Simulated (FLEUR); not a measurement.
FLEUR run on the (001) slab of ZrS2 (cut from a parent of space group no. 164; 6 atoms in the cell): self-consistent single point.

Method: PBE, all-electron FLAPW (FLEUR, film geometry), scalar-relativistic valence in FLEUR.

The change in words: lattice scaled in the plane by 0.98; dVac: 22.34 bohr → 22.28 bohr; dTilda: 24.84 bohr → 24.78 bohr. Reference geometry:
```xyz
6
Lattice="3.6600 0.0000 0.0000 -1.8300 3.1697 0.0000 0.0000 0.0000 18.7300" Properties=species:S:1:pos:R:3 pbc="T T T"
Zr     0.0000     0.0000     6.4550
Zr     0.0000     0.0000    12.2750
S      0.0000     2.1131     7.9100
S      1.8300     1.0565     5.0000
S      0.0000     2.1131    13.7300
S      1.8300     1.0565    10.8200
```

Reference input (self-consistent single point, DFT, PBE, all-electron FLAPW (FLEUR, film geometry), scalar-relativistic valence): Kmax = 4.6 1/bohr; GmaxXC = 13.8 1/bohr; xcFunctional = pbe; jspins = 1; l_soc = F; mode = gauss; fermiSmearingEnergy = 0.00367493 Htr; mesh (inpgen div1-3) = 5 5 1; inpgen gamma flag = false; Gmax = 13.8 1/bohr; numbands = 0; maxIterBroyd = 40. This run's input differs from it in these lines:

```diff
@@ -3,4 +3,4 @@
 &input film=t /
-6.9163976403 -0.0000000056 0.0000000000
--3.4581988153 5.9897760620 0.0000000000
+6.7780697530 -0.0000000207 0.0000000000
+-3.3890348586 5.8699806050 0.0000000000
 0.0000000000 0.0000000000 25.4973384343 22.4973384343
@@ -45,6 +45,6 @@
       <xi:include xmlns:xi="http://www.w3.org/2001/XInclude" href="sym.xml"> </xi:include>
-      <filmLattice scale="1.0" dVac="22.3400" dTilda="24.8400">
+      <filmLattice scale="1.0" dVac="22.2800" dTilda="24.7800">
          <bravaisMatrixFilm>
-            <row-1>    6.9163976402999996    -0.0000000056000000</row-1>
-            <row-2>   -3.4581988152999998     5.9897760619999998</row-2>
+            <row-1>    6.7780697529999996    -0.0000000207000000</row-1>
+            <row-2>   -3.3890348586000001     5.8699806050000003</row-2>
          </bravaisMatrixFilm>
```

Output (repeated stretches shortened):

```
 Iteration:     1   Distance:       9.57635255 me/bohr^3
 Iteration:     2   Distance:       8.86769683 me/bohr^3
 Iteration:     3   Distance:       3.72955196 me/bohr^3
 Iteration:     4   Distance:       3.20777623 me/bohr^3
 Iteration:     5   Distance:       1.04612345 me/bohr^3
   [... 17 lines left out ...]
 Iteration:    23   Distance:       0.00005098 me/bohr^3
 Iteration:    24   Distance:       0.00002167 me/bohr^3
 Iteration:    25   Distance:       0.00002190 me/bohr^3
 Iteration:    26   Distance:       0.00000921 me/bohr^3
 Reset of history
 Run finished successfully
 Stop message:
   Structural relaxation: new displacements generated

[file out, last iteration]
             iter=     27
[...]
          vacuum :                            -0.0010331478
 9990nmzxy=  100
 9992nmzdiff=  153
          vacuum :                            -0.0180263850
          total density-effective poten   -1.4266682200E+04
          vacuum :                            -0.0162261969
          total charge density-energy d   -3.3138443357E+02
 Updated energy parameters for spin:           1
[...]
 fermi energy and band-weighting factors:

[...]
FERMIE:
          first approx. to ef    (T=0)  :  -0.230775 htr   (energy of the highest occ. eigenvalue)
          number of occ. states  (T=0)  :        120
          first approx. to seigv (T=0)  : -35.624058 htr
   [... lines left out ...]
          total moment                 =     0.00000
 Direct bandgap for spin            1 :    5.9515613621318408E-002  Htr
 ---->    free energy=                     -8795.5555933389 htr
   [... lines left out ...]
 TOTAL FORCE FOR ATOM TYPE=  1  X=  0.000   Y=  0.000   Z= -5.499
                       FX_TOT= 0.000000 FY_TOT= 0.000000 FZ_TOT=-0.000910
 TOTAL FORCE FOR ATOM TYPE=  2  X=  3.389   Y= -1.957   Z= -2.750
                       FX_TOT= 0.000000 FY_TOT= 0.000000 FZ_TOT= 0.006920
 TOTAL FORCE FOR ATOM TYPE=  3  X= -3.389   Y=  1.957   Z= -8.249
                       FX_TOT= 0.000000 FY_TOT= 0.000000 FZ_TOT=-0.008935
```

The run converged in 26 iterations. FLEUR gives forces in its relaxation mode, with a further iteration, so its stop message speaks of a relaxation. Against the reference run the free energy goes up by 24.0 meV/atom and the gap on the mesh goes from 1.129 to 0.983 eV.

The starting cell has typed, rounded lattice constants, without a prior relaxation at this level. The slab is cut from that crystal, and its faces are unrelaxed. For this run, on top of that: lattice scaled in the plane by 0.98. Spin polarisation is off, though cut faces can carry moments; a gap of a slab can lie between surface states. Values depend on the basis (sphere radii, cutoffs, local orbitals), which need not be converged.

Cost on one core of a shared machine: roughly 2 min.
